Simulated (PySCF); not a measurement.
Gas-phase reaction: 2 C3H7 (n-propyl) + 2 C3H5 (allyl) → 3 C4H8 (cis-2-butene)

Computed with PySCF (xtb for GFN2) and rigid-rotor harmonic-oscillator thermochemistry at 1 bar. 'Table' is the NASA 1993 thermochemical table (part measured, part estimated). † marks an energy on the PBE0/def2-TZVP geometry and frequencies; other levels use their own. MP2 and CCSD(T) freeze the core. 6-31G* has spherical d functions here. Open shells (unrestricted): C3H7 (n-propyl) (multiplicity 2), C3H5 (allyl) (multiplicity 2); the rest are closed-shell singlets. GFN2 has no spin-polarisation term. B3LYP is the form with VWN-RPA correlation. MP2 isn't extrapolated to the basis-set limit. CCSD(T) isn't extrapolated to the basis-set limit. The table's entry may be an old estimate for C3H7 (n-propyl), C3H5 (allyl), C4H8 (cis-2-butene) (not checked at source). Warning, point group unlike the PBE0 one: C3H7 (n-propyl) (GFN2-xTB). Warning, spin contamination: C3H5 (allyl) (CCSD(T)/def2-SVP†, HF/6-31G*, MP2/def2-TZVPP†).

| level | ΔH°(298 K), kJ |
|---|---|
| table | -561.2 |
| B3LYP/def2-TZVP† | -498.4 |
| BLYP/def2-TZVP† | -493.4 |
| CCSD(T)/def2-SVP† | -546.4 |
| GFN2-xTB | -727.5 |
| HF/6-31G* | … |
| M06-2X/def2-TZVP† | -560.0 |
| MP2/def2-TZVPP† | … |
| PBE/def2-SVP | … |
| PBE0/def2-QZVP† | -510.6 |
| r2SCAN/def2-TZVP† | -466.3 |
| ωB97X-V/def2-TZVP† | … |

Some entries are withheld; supply them.


- HF/6-31G*, ΔH°(298 K), kJ: -277.9
- MP2/def2-TZVPP†, ΔH°(298 K), kJ: -629.6
- PBE/def2-SVP, ΔH°(298 K), kJ: -545.8
- ωB97X-V/def2-TZVP†, ΔH°(298 K), kJ: -544.1
